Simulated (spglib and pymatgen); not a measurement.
Space group Cmcm (No. 63); a = 4.0519 Å, b = 10.0464 Å, c = 13.3248 Å, α = β = γ = 90.00°

```
atom  site  symmetry       x       y       z
----  ----  --------  ------  ------  ------
Lu      4c       m2m  0.0000  0.1356  0.2500
Lu      8f       m..  0.0000  0.4168  0.1112
Co      8f       m..  0.0000  0.7107  0.0841
Si      4c       m2m  0.0000  0.1689  0.7500
Si      8f       m..  0.0000  0.1181  0.0394
```

Q: Generate every atomic position in the conventional cell.

A: 32 atoms, in fractional coordinates:

```csv
atom,x,y,z
Lu,0.0000,0.1356,0.2500
Lu,0.0000,0.8644,0.7500
Lu,0.5000,0.3644,0.7500
Lu,0.5000,0.6356,0.2500
Lu,0.0000,0.4168,0.1112
Lu,0.0000,0.4168,0.3888
Lu,0.0000,0.5832,0.6112
Lu,0.0000,0.5832,0.8888
Lu,0.5000,0.0832,0.6112
Lu,0.5000,0.0832,0.8888
Lu,0.5000,0.9168,0.1112
Lu,0.5000,0.9168,0.3888
Co,0.0000,0.2893,0.5841
Co,0.0000,0.2893,0.9159
Co,0.0000,0.7107,0.0841
Co,0.0000,0.7107,0.4159
Co,0.5000,0.2107,0.0841
Co,0.5000,0.2107,0.4159
Co,0.5000,0.7893,0.5841
Co,0.5000,0.7893,0.9159
Si,0.0000,0.1689,0.7500
Si,0.0000,0.8311,0.2500
Si,0.5000,0.3311,0.2500
Si,0.5000,0.6689,0.7500
Si,0.0000,0.1181,0.0394
Si,0.0000,0.1181,0.4606
Si,0.0000,0.8819,0.5394
Si,0.0000,0.8819,0.9606
Si,0.5000,0.3819,0.5394
Si,0.5000,0.3819,0.9606
Si,0.5000,0.6181,0.0394
Si,0.5000,0.6181,0.4606
```

Coordinates from mp-1210815 of the Materials Project (computed, not measured). (spglib and pymatgen; tolerance 0.01 Å.)
